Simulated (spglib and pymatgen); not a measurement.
Space group P2₁2₁2₁ (No. 19); a = 3.961 Å, b = 6.258 Å, c = 13.476 Å, α = β = γ = 90.00°

```
atom  site  symmetry       x       y       z
----  ----  --------  ------  ------  ------
Dy      4a         1  0.2577  0.2483  0.1331
Cu      4a         1  0.2269  0.1261  0.4525
S       4a         1  0.7604  0.0027  0.0386
S       4a         1  0.2570  0.0128  0.7949
```

Decompose the zone-centre vibrations into irreducible representations and say which are IR or Raman active.

Point group 222, 16 atoms in the primitive cell, 48 modes. Γ = 12A + 12B1 + 12B2 + 12B3. Acoustic: B1 + B2 + B3. IR active: 11B1 + 11B2 + 11B3. Raman active: 12A + 11B1 + 11B2 + 11B3. Silent: none. (Labels as in phonopy's character tables, standard setting.)

Structure: Materials Project mp-554120, relaxed with DFT. Analysis: spglib and pymatgen, 0.01 Å.
